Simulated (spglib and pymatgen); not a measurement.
Rb: one structure

```
CELL_PARAMETERS angstrom
      0.00000     3.63989     3.63989
      3.63989     0.00000     3.63989
      3.63989     3.63989     0.00000
ATOMIC_POSITIONS crystal
  Rb 0.00000 0.00000 0.00000
```

Give the reciprocal lattice vectors (with 2π) and the volume of the Brillouin zone.

rows in 1/Å:
```
-0.8631   0.8631   0.8631
 0.8631  -0.8631   0.8631
 0.8631   0.8631  -0.8631
```

Zone volume 2.572 Å⁻³.

How many irreducible k-points remain of a Γ-centred 8×8×8 mesh, with time reversal?

29 of 512.

Give a standard band path and its points in this reciprocal basis.

Several could match; the one computed here: the path of Hinuma et al. (seekpath, lattice type cF2): Γ–X, X–U, K–Γ, Γ–L, L–W, W–X.

| point | k1 | k2 | k3 |
|---|---|---|---|
| Γ | 0.0000 | 0.0000 | 0.0000 |
| X | 0.5000 | 0.0000 | 0.5000 |
| U | 0.6250 | 0.2500 | 0.6250 |
| K | 0.3750 | 0.3750 | 0.7500 |
| L | 0.5000 | 0.5000 | 0.5000 |
| W | 0.5000 | 0.2500 | 0.7500 |

The structure is the DFT-relaxed one (GGA, GGA+U or r2SCAN) of Materials Project entry mp-12628. (spglib and pymatgen; tolerance 0.01 Å.)
